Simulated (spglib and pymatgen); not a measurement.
Sr$_{2}$YIrO$_{6}$ in P2₁/c

Space group P2₁/c (No. 14); a = 5.825 Å, b = 5.880 Å, c = 10.084 Å, α = γ = 90.00°, β = 124.90°

```tsv
atom	site	symmetry	x	y	z
Sr	4e	1	0.2587	0.0359	0.2508
Y	2c	-1	0.0000	0.0000	0.5000
Ir	2b	-1	0.5000	0.5000	0.5000
O	4e	1	0.1928	0.4819	0.2653
O	4e	1	0.3429	0.2722	0.0394
O	4e	1	0.2661	0.8004	0.0375
```

Q: Do the factor-group analysis of the Γ-point phonons.

A: Point group 2/m, 20 atoms in the primitive cell, 60 modes. Γ = 12Ag + 12Bg + 18Au + 18Bu. Acoustic: Au + 2Bu. IR active: 17Au + 16Bu. Raman active: 12Ag + 12Bg. Silent: none. (Labels as in phonopy's character tables, standard setting.)

Q: State what symmetry allows for the dielectric, piezoelectric and elastic tensors.

A: 
- Point group: 2/m
- Centre of inversion: yes
- Chiral (Sohncke) group: no
- Spontaneous polarisation: forbidden
- Dielectric tensor: 4 independent; non-zero ε11, ε22, ε33, ε13
- Piezoelectric tensor: all zero
- Elastic tensor: 13 independent; non-zero C11, C12, C13, C15, C22, C23, C25, C33, C35, C44, C46, C55, C66

(Cartesian frame: b along y, a along x; Voigt indices.)

Coordinates from mp-15887 of the Materials Project (computed, not measured). (spglib and pymatgen; tolerance 0.01 Å.)
